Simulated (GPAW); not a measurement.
# Work function of Ta2NO2 MXene monolayer at several levels

How far do functional and basis move the work function of Ta2NO2 MXene monolayer?

Calculated with GPAW 26.7.0; GPAW, PAW setups; layer in a repeated cell with vacuum, relaxation of atoms and in-plane cell, in the first sound run; inputs show where later runs differ.

Most raw output is cut from this account.

### 1. The starting structure

The cell holds 5 atoms: 2 O, 2 Ta and 1 N. Cell: a = 3.155 Å, b = 3.155 Å, c = 18.922 Å, α = 90.0°, β = 90.0°, γ = 120.0°. Vacuum lies along c.

### 2. Relaxing the atoms

The atoms are relaxed first, since the surface dipole, and with it the work function, follows the positions of the outer layers.

run.py reads:

```python
import json
import numpy as np
from ase import Atoms
from ase.filters import FrechetCellFilter
from ase.optimize import BFGS
from gpaw import GPAW, PW

slab = Atoms(
    ['O', 'Ta', 'N', 'Ta', 'O'],
    positions=[
        [-0.00000, 1.82130, 7.00000],
        [1.57729, 0.91065, 8.21613],
        [0.00000, 0.00000, 9.46084],
        [-0.00000, 1.82130, 10.70556],
        [1.57729, 0.91065, 11.92169]],
    cell=[[3.15458, 0.0, 0.0], [-1.57729, 2.73195, 0.0], [0.0, 0.0, 18.9217]],
    pbc=[True, True, True])

slab.calc = GPAW(mode=PW(600), xc='PBE', kpts={'size': (12, 12, 1), 'gamma': True},
                 occupations={'name': 'fermi-dirac', 'width': 0.05}, nbands='160%',
                 convergence={'density': 1e-05}, maxiter=200,
                 symmetry={'tolerance': 1e-3}, txt='slab.txt')
result = {}
# The in-plane cell is free; stress needs a cell that repeats along all three vectors
path = []
opt = BFGS(FrechetCellFilter(slab, mask=[1, 1, 0, 0, 0, 1]), maxstep=0.2)
opt.attach(lambda: path.append((slab.get_potential_energy(), slab.positions.tolist(), slab.get_forces().tolist())))
result['relaxed'] = bool(opt.run(fmax=0.02, steps=45))
result['path'] = path
result['cell'] = slab.cell.tolist()
print('in-plane lattice', slab.cell.cellpar().round(4)[[0, 1, 5]])
energy = slab.get_potential_energy()
fermi = slab.calc.get_fermi_level()
v = slab.calc.get_electrostatic_potential().mean((0, 1)) - fermi
n = slab.calc.get_pseudo_density().mean((0, 1))
L = slab.cell[2, 2]
z = np.arange(len(v)) * L / len(v)
low, high = slab.positions[:, 2].min(), slab.positions[:, 2].max()
below, above = np.interp([low - 4.8, high + 4.8], z, v)
slopes = [np.interp(x, z, np.gradient(v, z)) for x in (low - 4.8, high + 4.8)]
eps = np.array([[slab.calc.get_eigenvalues(k, s) for k in range(len(slab.calc.get_ibz_k_points()))]
                for s in range(slab.calc.get_number_of_spins())]) - fermi
top, bottom = eps[eps < 0].max(), eps[eps > 0].min()
dipole = slab.get_dipole_moment()[2]
print(f'energy {energy:.4f} eV, Fermi level {fermi:.4f} eV, dipole {dipole:.5f} e A')
print(f'potential 4.8 A off the faces, from the Fermi level: lower {below:.4f} eV, upper {above:.4f} eV')
print(f'slope of the potential there: lower {slopes[0]:.5f}, upper {slopes[1]:.5f} eV/A')
print(f'nearest levels on the mesh: {top:.4f} and {bottom:.4f} eV')
print('magnetic moment', round(slab.get_magnetic_moment(), 3))
result.update(energy=energy, fermi=fermi, dipole=dipole, below=below, above=above, slopes=slopes, edges=[top, bottom],
              z=z.tolist(), v=v.tolist(), n=n.tolist(), positions=slab.positions.tolist(),
              forces=slab.get_forces(apply_constraint=False).tolist(), moments=slab.get_magnetic_moments().tolist())
json.dump(result, open('result.json', 'w'))
```

The run is started by

```bash
$ OMP_NUM_THREADS=1 OPENBLAS_NUM_THREADS=1 python run.py
```

Run time: 13 min. Hardware: 1 thread of Arm Neoverse V1, shared host; peak memory 0.45 GiB.

Numbers from this step:

```yaml
dipole_along_the_normal: -2.05e-4 e·Å
levels_nearest_the_fermi_level_on_the_mesh: -0.03059, 0.01928 eV from the Fermi level
```

The electrostatic potential energy of an electron (without an applied field's), less the Fermi level, planar mean by z:

z (Å), electrostatic potential energy of an electron (without an applied field's), less the Fermi level, planar mean (eV) and a bar from the least value:
```
      0.0        5.3 ##############################
      0.5        5.3 ##############################
      1.0        5.3 ##############################
      1.5        5.3 ##############################
      2.0        5.3 ##############################
      2.5        5.3 ##############################
      3.0        5.3 ##############################
      3.5        5.3 ##############################
      4.0        5.3 ##############################
      4.5        5.3 ##############################
      5.0        5.3 ##############################
      5.5        5.2 ##############################
      6.0        4.9 ##############################
      6.5        2.9 ############################
      7.0       -8.4 ################
      7.5      -11.6 #############
      8.0      -22.1 ##
      8.5      -22.7 ##
      9.0      -11.2 #############
      9.5      -15.5 #########
     10.0      -12.0 ############
     10.5      -24.4 
     11.0      -19.9 ####
     11.5      -11.7 #############
     12.0       -5.7 ###################
     12.5        3.5 ############################
     13.0        5.0 ##############################
     13.5        5.2 ##############################
     14.0        5.3 ##############################
     14.5        5.3 ##############################
     15.0        5.3 ##############################
     15.5        5.3 ##############################
     16.0        5.3 ##############################
     16.5        5.3 ##############################
     17.0        5.3 ##############################
     17.5        5.3 ##############################
     18.0        5.3 ##############################
     18.5        5.3 ##############################
```

The pseudo valence density, planar mean oscillates, so the rows of the table below give means over windows of 1.14 Å about each position, cut where the curve ends. Its maxima inside the range that stand out by 2 % of the span (Å: e/Å³): 7.2: 0.937, 8.2: 1.41, 9.5: 0.797, 10.7: 1.41, 11.7: 0.937. Its minima: 7.7: 0.777, 8.9: 0.672, 10.0: 0.672, 11.2: 0.777.

Table of pseudo valence density, planar mean by z; means over each step:

| z (Å) | pseudo valence density, planar mean (e/Å³) |
| --- | --- |
| 3.99 | 4.1e-5 |
| 5.13 | 0.00231 |
| 6.27 | 0.153 |
| 7.41 | 0.851 |
| 8.55 | 1.02 |
| 9.69 | 0.758 |
| 10.83 | 1.08 |
| 11.97 | 0.623 |
| 13.11 | 0.0297 |
| 14.25 | 4.3e-4 |
| 15.39 | 9.6e-6 |

The relaxation lowered the energy of the cell by 0.402 eV (energies extrapolated to zero smearing; the optimiser's log prints free energies). The largest force left on a free atom is 0.010 eV/Å.

### 3. The slab's potential

With the geometry fixed, the planar mean of the potential gives the vacuum level on each side.

This step: GPAW, PAW setups; slab in vacuum (GPAW 26.7.0).

The cell differs from the one that the last finished run ended in (c 18.922 → 18.600 Å).

run.py, as its differences from that of step 2:

```diff
@@ -3,4 +3,2 @@
 from ase import Atoms
-from ase.filters import FrechetCellFilter
-from ase.optimize import BFGS
 from gpaw import GPAW, PW
@@ -10,23 +8,16 @@
     positions=[
-        [-0.00000, 1.82130, 7.00000],
-        [1.57729, 0.91065, 8.21613],
-        [0.00000, 0.00000, 9.46084],
-        [-0.00000, 1.82130, 10.70556],
-        [1.57729, 0.91065, 11.92169]],
-    cell=[[3.15458, 0.0, 0.0], [-1.57729, 2.73195, 0.0], [0.0, 0.0, 18.9217]],
-    pbc=[True, True, True])
+        [-0.00000, 1.79270, 7.00000],
+        [1.55252, 0.89635, 8.09741],
+        [-0.00000, -0.00000, 9.30000],
+        [-0.00000, 1.79270, 10.50260],
+        [1.55252, 0.89635, 11.60001]],
+    cell=[[3.10505, 0.0, 0.0], [-1.55252, 2.68905, 0.0], [0.0, 0.0, 18.6]],
+    pbc=[True, True, False])
 
-slab.calc = GPAW(mode=PW(600), xc='PBE', kpts={'size': (12, 12, 1), 'gamma': True},
+slab.calc = GPAW(mode=PW(500), xc='PBE', kpts={'size': (12, 12, 1), 'gamma': True},
                  occupations={'name': 'fermi-dirac', 'width': 0.05}, nbands='160%',
                  convergence={'density': 1e-05}, maxiter=200,
+                 poissonsolver={'dipolelayer': 'xy'},
                  symmetry={'tolerance': 1e-3}, txt='slab.txt')
 result = {}
-# The in-plane cell is free; stress needs a cell that repeats along all three vectors
-path = []
-opt = BFGS(FrechetCellFilter(slab, mask=[1, 1, 0, 0, 0, 1]), maxstep=0.2)
-opt.attach(lambda: path.append((slab.get_potential_energy(), slab.positions.tolist(), slab.get_forces().tolist())))
-result['relaxed'] = bool(opt.run(fmax=0.02, steps=45))
-result['path'] = path
-result['cell'] = slab.cell.tolist()
-print('in-plane lattice', slab.cell.cellpar().round(4)[[0, 1, 5]])
 energy = slab.get_potential_energy()
```

The job ended after 79 s (1 thread; peak memory 0.23 GiB).

Numbers from this step:

- dipole along the normal: 1.21e-4 e·Å
- levels nearest the Fermi level on the mesh: -0.03207, 0.02023 eV from the Fermi level
- upper work function: 5.269 eV
- lower work function: 5.271 eV

The electrostatic potential energy of an electron (without an applied field's), less the Fermi level, planar mean by z:

| z (Å) | electrostatic potential energy of an electron (without an applied field's), less the Fermi level, planar mean (eV) |
| --- | --- |
| 0 | 5.27 |
| 1 | 5.27 |
| 2 | 5.27 |
| 3 | 5.27 |
| 4 | 5.27 |
| 5 | 5.25 |
| 6 | 4.60 |
| 7 | -12.2 |
| 8 | -25.2 |
| 9 | -11.5 |
| 10 | -15.4 |
| 11 | -15.5 |
| 12 | -1.08 |
| 13 | 5.11 |
| 14 | 5.26 |
| 15 | 5.27 |
| 16 | 5.27 |
| 17 | 5.27 |
| 18 | 5.27 |

The pseudo valence density, planar mean oscillates, so the rows of the table below give means over windows of 1.16 Å about each position, cut where the curve ends. Its maxima inside the range that stand out by 2 % of the span (Å: e/Å³): 7.0: 0.922, 8.1: 1.40, 9.3: 0.793, 10.5: 1.40, 11.6: 0.922. Its minima: 7.6: 0.780, 8.7: 0.681, 9.9: 0.681, 11.0: 0.780.

Table of pseudo valence density, planar mean by z; means over each step:

```csv
z (Å),"pseudo valence density, planar mean (e/Å³)"
4.06,9.5e-5
5.22,0.00575
6.38,0.333
7.54,0.980
8.70,0.887
9.86,0.869
11.02,0.995
12.18,0.362
13.34,0.00685
14.50,1.1e-4
```

Force by atom:

```csv
atom,x (eV/Å),y (eV/Å),z (eV/Å),size
O1,0.0000,0.0000,-0.0796,0.0796
Ta2,0.0000,0.0000,0.0034,0.0034
N3,0.0000,0.0000,0.0000,0.0000
Ta4,0.0000,0.0000,-0.0034,0.0034
O5,0.0000,0.0000,0.0796,0.0796
```

The potential is flat to 2.7e-4 eV/Å where it is read, so the vacuum is wide enough.

### 4. Self-consistent run: xc = "revPBE"

The same geometry under revPBE, to see how far the functional moves the levels against the vacuum.

run.py, as its differences from that of step 3:

```diff
@@ -16,3 +16,3 @@
 
-slab.calc = GPAW(mode=PW(500), xc='PBE', kpts={'size': (12, 12, 1), 'gamma': True},
+slab.calc = GPAW(mode=PW(500), xc='revPBE', kpts={'size': (12, 12, 1), 'gamma': True},
                  occupations={'name': 'fermi-dirac', 'width': 0.05}, nbands='160%',
```

Run time: 79 s. Hardware: 1 thread; peak memory 0.23 GiB.

Numbers from this step:

```
levels nearest the Fermi level on the mesh : -0.03248, 0.02020 eV from the Fermi level
upper work function                        : 5.127 eV
lower work function                        : 5.130 eV
```

Electrostatic potential energy of an electron (without an applied field's), less the Fermi level, planar mean against z:

| z (Å) | electrostatic potential energy of an electron (without an applied field's), less the Fermi level, planar mean (eV) |
| --- | --- |
| 0 | 5.13 |
| 1 | 5.13 |
| 2 | 5.13 |
| 3 | 5.13 |
| 4 | 5.13 |
| 5 | 5.11 |
| 6 | 4.46 |
| 7 | -12.3 |
| 8 | -25.3 |
| 9 | -11.6 |
| 10 | -15.5 |
| 11 | -15.6 |
| 12 | -1.20 |
| 13 | 4.96 |
| 14 | 5.12 |
| 15 | 5.13 |
| 16 | 5.13 |
| 17 | 5.13 |
| 18 | 5.13 |

The pseudo valence density, planar mean oscillates, so the rows of the table below give means over windows of 1.16 Å about each position, cut where the curve ends. Its maxima inside the range that stand out by 2 % of the span (Å: e/Å³): 7.0: 0.921, 8.1: 1.40, 9.3: 0.793, 10.5: 1.40, 11.6: 0.921. Its minima: 7.6: 0.780, 8.7: 0.681, 9.9: 0.681, 11.0: 0.780.

Table of pseudo valence density, planar mean by z; means over each step:

| z (Å) | pseudo valence density, planar mean (e/Å³) |
| --- | --- |
| 4.06 | 9.9e-5 |
| 5.22 | 0.00569 |
| 6.38 | 0.333 |
| 7.54 | 0.980 |
| 8.70 | 0.887 |
| 9.86 | 0.869 |
| 11.02 | 0.996 |
| 12.18 | 0.362 |
| 13.34 | 0.00678 |
| 14.50 | 1.2e-4 |

Force by atom:

```
atom  x (eV/Å)  y (eV/Å)  z (eV/Å)   size
  O1     0.000     0.000    -0.337  0.337
 Ta2     0.000     0.000     0.029  0.029
  N3     0.000     0.000     0.000  0.000
 Ta4     0.000     0.000    -0.029  0.029
  O5     0.000     0.000     0.337  0.337
```

The upper face's work function is 5.127 eV, against 5.269 eV in the first plane-wave PBE run at this geometry.

### 5. OptPBE vdW: xc = "optPBE-vdW"

The same geometry under optPBE-vdW, to see how far the functional moves the levels against the vacuum (the van der Waals functionals take revPBE setups).

run.py, as its differences from that of step 4:

```diff
@@ -16,3 +16,3 @@
 
-slab.calc = GPAW(mode=PW(500), xc='revPBE', kpts={'size': (12, 12, 1), 'gamma': True},
+slab.calc = GPAW(mode=PW(500), xc='optPBE-vdW', kpts={'size': (12, 12, 1), 'gamma': True},
                  occupations={'name': 'fermi-dirac', 'width': 0.05}, nbands='160%',
```

It took 96 s on 1 thread; peak memory 0.4 GiB.

This step gave:

```
levels nearest the Fermi level on the mesh : -0.02664, 0.01867 eV from the Fermi level
upper work function                        : 5.538 eV
lower work function                        : 5.541 eV
```

The upper face's work function is 5.538 eV, against 5.269 eV in the first plane-wave PBE run at this geometry.

### 6. Self-consistent run: xc = "vdW-DF2"

The same geometry under vdW-DF2, to see how far the functional moves the levels against the vacuum (the van der Waals functionals take revPBE setups).

run.py, as its differences from that of step 5:

```diff
@@ -16,3 +16,3 @@
 
-slab.calc = GPAW(mode=PW(500), xc='optPBE-vdW', kpts={'size': (12, 12, 1), 'gamma': True},
+slab.calc = GPAW(mode=PW(500), xc='vdW-DF2', kpts={'size': (12, 12, 1), 'gamma': True},
                  occupations={'name': 'fermi-dirac', 'width': 0.05}, nbands='160%',
```

Elapsed: 90 s, on 1 thread; peak memory 0.4 GiB.

This step gave:

| Property | Result |
| --- | --- |
| levels nearest the Fermi level on the mesh | -0.02170, 0.01586 eV from the Fermi level |
| upper work function | 5.789 eV |
| lower work function | 5.792 eV |

The electrostatic potential energy of an electron (without an applied field's), less the Fermi level, planar mean by z:

```csv
z (Å),"electrostatic potential energy of an electron (without an applied field's), less the Fermi level, planar mean (eV)"
0,5.79
1,5.79
2,5.79
3,5.79
4,5.79
5,5.75
6,5.00
7,-12.1
8,-25.5
9,-11.7
10,-15.7
11,-15.7
12,-0.841
13,5.57
14,5.77
15,5.79
16,5.79
17,5.79
18,5.79
```

The upper face's work function is 5.789 eV, against 5.269 eV in the first plane-wave PBE run at this geometry.

### 7. Self-consistent run: xc = "RPBE"

The same geometry under RPBE, to see how far the functional moves the levels against the vacuum.

run.py, as its differences from that of step 6:

```diff
@@ -16,3 +16,3 @@
 
-slab.calc = GPAW(mode=PW(500), xc='vdW-DF2', kpts={'size': (12, 12, 1), 'gamma': True},
+slab.calc = GPAW(mode=PW(500), xc='RPBE', kpts={'size': (12, 12, 1), 'gamma': True},
                  occupations={'name': 'fermi-dirac', 'width': 0.05}, nbands='160%',
```

The job ended after 78 s (1 thread; peak memory 0.24 GiB).

Numbers from this step:

- levels nearest the Fermi level on the mesh: -0.03294, 0.02014 eV from the Fermi level
- upper work function: 5.115 eV
- lower work function: 5.118 eV

Table of electrostatic potential energy of an electron (without an applied field's), less the Fermi level, planar mean by z:

z (Å), electrostatic potential energy of an electron (without an applied field's), less the Fermi level, planar mean (eV) and a bar from the least value:
```
      0.0        5.1 ##############################
      0.5        5.1 ##############################
      1.0        5.1 ##############################
      1.5        5.1 ##############################
      2.0        5.1 ##############################
      2.5        5.1 ##############################
      3.0        5.1 ##############################
      3.5        5.1 ##############################
      4.0        5.1 ##############################
      4.5        5.1 ##############################
      5.0        5.1 ##############################
      5.5        5.0 ##############################
      6.0        4.4 #############################
      6.5        0.8 ##########################
      7.0      -12.4 #############
      7.5      -13.4 ############
      8.0      -25.3 #
      8.5      -18.3 #######
      9.0      -11.7 ##############
      9.5      -13.2 ############
     10.0      -15.5 ##########
     10.5      -25.9 
     11.0      -15.6 ##########
     11.5      -12.8 #############
     12.0       -1.2 ########################
     12.5        4.1 #############################
     13.0        4.9 ##############################
     13.5        5.1 ##############################
     14.0        5.1 ##############################
     14.5        5.1 ##############################
     15.0        5.1 ##############################
     15.5        5.1 ##############################
     16.0        5.1 ##############################
     16.5        5.1 ##############################
     17.0        5.1 ##############################
     17.5        5.1 ##############################
     18.0        5.1 ##############################
     18.5        5.1 ##############################
```

The upper face's work function is 5.115 eV, against 5.269 eV in the first plane-wave PBE run at this geometry.

### 8. Self-consistent run: xc = "LDA"

The same geometry under LDA, to see how far the functional moves the levels against the vacuum.

run.py, as its differences from that of step 7:

```diff
@@ -16,3 +16,3 @@
 
-slab.calc = GPAW(mode=PW(500), xc='RPBE', kpts={'size': (12, 12, 1), 'gamma': True},
+slab.calc = GPAW(mode=PW(500), xc='LDA', kpts={'size': (12, 12, 1), 'gamma': True},
                  occupations={'name': 'fermi-dirac', 'width': 0.05}, nbands='160%',
```

Run time: 78 s. Hardware: 1 thread; peak memory 0.23 GiB.

This step gave:

```
levels nearest the Fermi level on the mesh : -0.02757, 0.02056 eV from the Fermi level
upper work function                        : 5.674 eV
lower work function                        : 5.677 eV
```

The upper face's work function is 5.674 eV, against 5.269 eV in the first plane-wave PBE run at this geometry.

(Continued in part 2 of 2.)

[Logs are printed without paths, hosts, clocks, repeated set-up lines and the standing remarks that a program may print on its own settings, such as how far it seeks lower states.]

[Hosts, paths, dates, database ids (printed as entryN), source tags and the programs' standing remarks are cut or masked in the printed files.]
